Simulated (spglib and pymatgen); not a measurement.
CuHgSI: orthorhombic, a = 7.2102 Å, b = 8.5118 Å, c = 7.0847 Å, α = 90.00°, β = 90.00°, γ = 90.00°.

### Question
Compute d for (-1 3 0) and (3 -2 3) and their interplanar angle.

### Answer
d(-1 3 0) = 2.640 Å, d(3 -2 3) = 1.566 Å, angle between normals 125.5°; both lie in the zone [9 3 -7].

### Question
Give the spacings of the planes (223) and (321) and the angle between them.

### Answer
d(223) = 1.792 Å, d(321) = 2.007 Å, angle between normals 34.0°; both lie in the zone [-4 7 -2].

### Question
Compute d for (-1 0 1) and (320) and their interplanar angle.

### Answer
d(-1 0 1) = 5.053 Å, d(320) = 2.093 Å, angle between normals 127.6°; both lie in the zone [-2 3 -2].

Structure: Materials Project mp-542426, relaxed with DFT. By spglib and pymatgen, symprec 0.01 Å.
